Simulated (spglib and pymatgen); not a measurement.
Total pair distribution g(r) of the ideal crystal, all pairs weighted alike, broadened by a Gaussian of σ = 0.08 Å:

```
r (Å) | g(r)
      1.3 |  0.00
      1.4 | # 0.05
      1.5 | ######### 0.58
      1.6 | ######################### 1.67
      1.7 | ################# 1.15
      1.8 | ### 0.19
      1.9 |  0.01
      2.0 | # 0.06
      2.1 | ########## 0.66
      2.2 | ############################ 1.89
      2.3 | ############################## 2.03
      2.4 | #################### 1.32
      2.5 | ############# 0.88
      2.6 | ############# 0.87
      2.7 | ##################### 1.45
      2.8 | ################# 1.12
      2.9 | ######### 0.61
      3.0 | ########### 0.77
      3.1 | ########### 0.75
      3.2 | ########### 0.71
      3.3 | ############# 0.87
      3.4 | ############ 0.83
      3.5 | ############# 0.86
      3.6 | ################## 1.19
      3.7 | ###################### 1.51
      3.8 | ##################### 1.44
      3.9 | ################# 1.14
      4.0 | ############### 1.05
      4.1 | ################## 1.22
      4.2 | ##################### 1.40
      4.3 | ################# 1.16
      4.4 | ############# 0.91
      4.5 | ############## 0.96
      4.6 | ############# 0.88
      4.7 | ############ 0.82
      4.8 | ########## 0.68
      4.9 | ########### 0.71
      5.0 | ############# 0.85
      5.1 | ############## 0.91
      5.2 | ############### 0.99
      5.3 | ############## 0.95
      5.4 | ############### 1.04
      5.5 | ############### 1.04
      5.6 | ############## 0.93
      5.7 | ################ 1.06
      5.8 | ################# 1.18
      5.9 | ############### 1.03
      6.0 | ############## 0.94
```

Problem. Pick the candidate that matches the pair distribution.
A) ErCoSi3, Cmmm (No. 65), a = 3.9207 Å, b = 21.0399 Å, c = 3.9394 Å, α = β = γ = 90.00°
B) Er2SiO5, P2₁/c (No. 14), a = 9.0190 Å, b = 6.6897 Å, c = 6.6138 Å, α = γ = 90.00°, β = 103.49°
C) Er20Si12C, P2/m (No. 10), a = 6.2950 Å, b = 14.4282 Å, c = 8.3308 Å, α = γ = 90.00°, β = 90.04°

Solution. B, Er2SiO5, P2₁/c (No. 14), a = 9.0190 Å, b = 6.6897 Å, c = 6.6138 Å, α = γ = 90.00°, β = 103.49°

Other candidates: Er20Si12C, DFT-relaxed, Materials Project mp-1225168; ErCoSi3, DFT-relaxed, Materials Project mp-1205515.

Structure: Materials Project mp-16993, relaxed with DFT. Worked out with spglib and pymatgen to 0.01 Å.
